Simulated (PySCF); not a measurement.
SMILES FC(F)(F)C[SiH2]c1cccs1 at its GFN2-xTB optimised geometry (Å):

```
18

F     -2.4257    -3.1604     1.0853
C     -1.6196    -3.1549     0.0089
F     -0.9949    -4.3486     0.0137
F     -2.4323    -3.1720    -1.0623
C     -0.6808    -1.9958    -0.0004
Si    -1.7020    -0.3798     0.0030
C     -0.4636     1.0182     0.0000
C      0.9032     1.0182     0.0000
C      1.4713     2.3081     0.0000
C      0.5290     3.2863    -0.0001
S     -1.0637     2.6462    -0.0002
H     -0.0562    -2.0854    -0.8871
H     -0.0437    -2.0814     0.8777
H     -2.5298    -0.3408    -1.2052
H     -2.5218    -0.3403     1.2167
H      1.4873     0.1151    -0.0001
H      2.5298     2.4975     0.0000
H      0.6717     4.3486     0.0000
```

Computed with CAM-B3LYP/def2-SVP (PySCF).

Map of the electrostatic potential (hartree/e), clipped to [-0.08, 0.12] on the plane z = 1.5 Å:

```
|.......::::::::::::::::::|
|........:::::::::::::::::|
|........:::::::::::::::::|
|.........::::::::::::::::|
|..........:::::::::::::::|
|..........:::....::::::::|
|..........::.....::::::::|
|.........:-::. ..::::::::|
|.........::::....::::::::|
|......:::::......::::::::|
|......:::::.....:::::::::|
|......:===-:..:::::::::::|
|.....:+@@**-:::::::::::::|
|......+@@%#+--:::::::::::|
|......:+++*+==--:::::::::|
|........-=+*@*=-:::::::::|
|.....  .:-+%@%=-:::::::::|
|....  :@@*++#+--:::::::::|
|...   =@@%==--:::::::::::|
|...    %@--:::::::::::::.|
|...      ......::::::::..|
|....         ............|
|.....        ............|
|......      .............|
|........   ..............|
```
Scale: ten equal steps from -0.026 (start of ' ') to 0.120 (end of '@'), in the order ' .:-=+*#%@'; x runs from -6.50 to 6.50, y from -6.50 (bottom) to 6.50 (top).
